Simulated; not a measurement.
**A self-consistent single point of ZrO2 (I4mm, 3 atoms in the cell) with the unnamed code**

Level of theory: PBE, PAW files (plane waves; the unnamed code).

Input as run:

Input for the unnamed code:
```yaml
# ZrO2
crystal:
  lattice:
    - [0.000000, 2.557725, 2.557725]
    - [2.557725, 0.000000, 2.557725]
    - [2.557725, 2.557725, 0.000000]
  atoms:
    - { symbol: Zr, position: [0.009774, 0.009774, -0.009774] }
    - { symbol: O, position: [0.250000, 0.250000, 0.250000] }
    - { symbol: O, position: [0.750000, 0.750000, 0.750000] }
basis:
  ecutwfc: 420.0
kpoints:
  mp_grid: { grid: [8, 8, 8] }
hamiltonian:
  xc: pbe
  pseudopotentials: { paw: { folder: ./paw }, kind: paw }
scf:
  occupations: { method: fermi_dirac, width: 0.01 }
output:
  forces: true
  eigenvalues: true
  stress: true
```

Log, with long lists cut:

```
WARN dft: RAYON_NUM_THREADS=1 ignored (pool sized by the plan → 1); use --threads N
Pseudopotentials: kind: paw
Pseudopotential: Zr, paw, valence charge 12
Pseudopotential: O, paw, valence charge 6
Crystal: 3 atoms, lattice volume = 33.465 Å³
Basis set: ecut = 420 eV, 645 PW (Γ), exchange–correlation on 50×50×50 points (8 copies of the dense FFT grid, shifted against one another)
Bands: 16, of which v1, the nominal top of the filled ones, is band 12 counted from 1 (11 counted from 0)
Symmetry: 8 space group operations
Space group: I4mm (ITA 107), of the structure as read, at distance tolerance 3.2e-5 Å
k-points: 59 of 512 (time reversal used)
Initial density: superposition of atomic densities (chi_scale 0.1, normalization cell, long waves kept (reshape's long-wave potential 0.00 eV rms))
Initial wavefunctions: pseudopotential atomic-orbital guess
Eigensolver: davidson
Functional: x = pbe(κ = 0.804, μ = 0.2195149727645171), c = pbe(β = 0.06672455060314922)
SCF iter   1: F=—  HF=-5323.924527 eV  |F-HF|=—  |Δ(HF+E_count)|=         —  Δρ=5.78e-2  dr2=1.11e0  ethr=3.10e-3  ⟨swp⟩=6.0  Hψ=4580  notcnv=0
all-band conjugate gradients solve this SCF's bands
preconditioner: auto → none
SCF iter   2: F=—  HF=-5323.809758 eV  |F-HF|=—  |Δ(HF+E_count)|=   1.15e-1  Δρ=2.51e-2  dr2=1.32e-1  ethr=3.10e-3  ⟨swp⟩=3.0  Hψ=2108  notcnv=0
SCF iter   3: F=—  HF=-5323.846217 eV  |F-HF|=—  |Δ(HF+E_count)|=   3.65e-2  Δρ=6.09e-3  dr2=1.20e-2  ethr=5.51e-4  ⟨swp⟩=2.0  Hψ=1180  notcnv=0
SCF iter   4: F=—  HF=-5323.849022 eV  |F-HF|=—  |Δ(HF+E_count)|=   2.80e-3  Δρ=5.22e-4  dr2=3.94e-5  ethr=5.01e-5  ⟨swp⟩=2.3  Hψ=1546  notcnv=0
SCF iter   5: F=—  HF=-5323.849136 eV  |F-HF|=—  |Δ(HF+E_count)|=   1.14e-4  Δρ=1.23e-4  dr2=1.37e-6  ethr=1.64e-7  ⟨swp⟩=2.2  Hψ=1609  notcnv=0
SCF iter   6: F=-5323.849139 eV  HF=-5323.849139 eV  |F-HF|=4.80e-9  |Δ(HF+E_count)|=   2.29e-6  Δρ=7.83e-6  dr2=1.51e-8  ethr=4.17e-10  ⟨swp⟩=6.2  Hψ=4573  notcnv=0
SCF 1 converged in 6 iterations: F = -5323.849139 eV  dr2 = 1.51e-8
SCF converged after 6 iterations
Free energy (F): -5323.849139 eV
Harris-Foulkes:  -5323.849139 eV  (|F-HF|=4.80e-9)
Internal energy: -5323.849139 eV  (E = F + TS)
E sigma→0 (E₀):  -5323.849139 eV
Fermi energy:    13.529690 eV
--- Per-component energies (eV) ---
  E_band       = -67.784459
  E_kinetic    = 655.070131
  E_local      = -1124.174155  (includes V_loc(G=0)·N_el)
  E_nonlocal   = 175.938599
  E_hartree    = 386.857142
  E_xc         = -300.085205
  E_vxc        = -368.411680  (∫ρ·V_xc dr)
  E_paw        = -3288.429160  (= ΣΔE_a)
  E_vpaw       = -179.924182  (= ΣTr[D̂ρ^β])
  E_aug_tail   = 0.001539  (compensation charges beyond the density's cutoff)
  E_ewald      = -1829.028030
  E_smearing   = -0.000000  (= −TS)
  E_closure    = -0.000000  (closes the sum)
  Σ components = -5323.849139   (vs F -5323.849139, Δ=0.00e0)
--- Forces (eV/Å), atoms counted from 1 ---
  atom   1  Zr     0.00000000     0.00000000    -0.21145131
  atom   2  O     -0.00000000    -0.00000000     0.10573649
  atom   3  O     -0.00000000     0.00000000     0.10573649
  max |Σ_I F_I| component: 2.17e-5 eV/Å
--- Stress (GPa, compression-positive) ---
        0.315477       0.000000       0.000000
        0.000000       0.315477       0.000000
        0.000000      -0.000000       0.309276
  P = ⅓ Tr σ = 0.3134 GPa (3.134 kbar)
  The stress holds the Pulay correction. Without it, at fixed plane waves, as pw.x and ABINIT print it: P = -0.1007 GPa
--- Band table (eV; the first three rows and the last of 59) ---
  k-point 0: bands = ["-36.2881", "-14.1047", "-14.1036", "-14.1036", "-6.2649", "-3.7676", "6.7171", "6.7171", "6.7206", "11.2941", "11.3271", "11.3271", "15.1824", "15.2374", "18.3191", "21.0333"]
  k-point 1: bands = ["-36.2817", "-14.2082", "-14.1139", "-14.1133", "-6.0569", "-3.9167", "6.8469", "6.8643", "7.1436", "10.9264", "11.0543", "11.0659", "15.4589", "15.5003", "18.7884", "20.5185"]
  k-point 2: bands = ["-36.2664", "-14.4433", "-14.1377", "-14.1367", "-5.6048", "-4.1888", "7.2119", "7.2263", "8.1009", "10.2177", "10.5716", "10.5753", "15.8588", "15.8775", "18.5675", "20.4111"]
  k-point 58: bands = ["-36.2303", "-14.7941", "-14.2677", "-14.2677", "-4.9413", "-4.2318", "6.0245", "8.7338", "8.7338", "10.3700", "10.3700", "11.8484", "15.6185", "16.5154", "17.5905", "19.0172"]
```

The run converged in 6 iterations.

The starting cell has typed, rounded lattice constants, without a prior relaxation at this level. Its lattice was rescaled by up to half a per cent. One atom was moved a little off its site on purpose. The unnamed code's pressure includes its estimate of the finite-basis (Pulay) stress.
